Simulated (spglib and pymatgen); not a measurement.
## TiSb in P6₃/mmc

Space group P6₃/mmc (No. 194); a = b = 4.063 Å, c = 6.170 Å, α = β = 90.00°, γ = 120.00°

| atom | site | symmetry | x | y | z |
|---|---|---|---|---|---|
| Ti | 2a | -3m. | 0.0000 | 0.0000 | 0.0000 |
| Sb | 2c | -6m2 | 0.3333 | 0.6667 | 0.2500 |

In a 2×2×2 supercell of the conventional cell, repeated periodically, the Sb atom at (0.3333, 0.6667, 0.2500) of the first cell is removed; no atom relaxes.

Problem. Give the symmetry of the changed crystal and its independent sites.

Solution. Hexagonal, point group -6m2 (order 12, from 24), Pearson symbol hP31. (No energy is implied.) Sites in one of the equivalent settings:

Space group P-6m2 (No. 187); a = b = 8.1260 Å, c = 12.3410 Å, α = β = 90.00°, γ = 120.00°

```tsv
atom	site	symmetry	x	y	z
Ti	6n	.m.	0.3333	0.1667	0.1250
Ti	6n	.m.	0.3333	0.1667	0.3750
Ti	2h	3m.	0.3333	0.6667	0.1250
Ti	2h	3m.	0.3333	0.6667	0.3750
Sb	1b	-6m2	0.0000	0.0000	0.5000
Sb	3j	mm2	0.0000	0.5000	0.0000
Sb	3k	mm2	0.5000	0.5000	0.5000
Sb	6n	.m.	0.1667	0.3333	0.2500
Sb	2i	3m.	0.6667	0.3333	0.2500
```

Structure: Materials Project mp-2187, relaxed with DFT. By spglib and pymatgen, symprec 0.01 Å.
